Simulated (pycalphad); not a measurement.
Source of the numbers: pycalphad with the COST 507 light-alloy database (1999); pressure 1 atm. The data set is of 1999 and partly superseded. Phase fractions are per mole of atoms.

### Question
Give the equilibrium state of Al-0.48Zn-19.36Sn (at.%) at 502 °C.

### Answer
```
T = 775.00 K, P = 101325 Pa, N = 1 mol of atoms
G = -33585 J/mol, H = 16250 J/mol, S = 64.30 J/(mol K)  (SER reference)
chemical potentials (J/mol): Al -28838, Zn -64931, Sn -52464
phase             fraction      x(Al)      x(Zn)      x(Sn)
FCC_A1              0.7314     0.9958     0.0030     0.0013
LIQUID              0.2686     0.2730     0.0098     0.7172
```

### Question
Give the equilibrium state of Al-0.48Zn-19.36Sn (at.%) at 202 °C.

### Answer
```
T = 475.00 K, P = 101325 Pa, N = 1 mol of atoms
G = -16778 J/mol, H = 4726 J/mol, S = 45.27 J/(mol K)  (SER reference)
chemical potentials (J/mol): Al -14580, Zn -28785, Sn -25581
phase             fraction      x(Al)      x(Zn)      x(Sn)
FCC_A1              0.8049     0.9942     0.0058   1.99e-05
BCT_A5              0.1951     0.0071   0.000826     0.9920
```

FCC_A1 is fcc; BCT_A5 is bct (Sn).
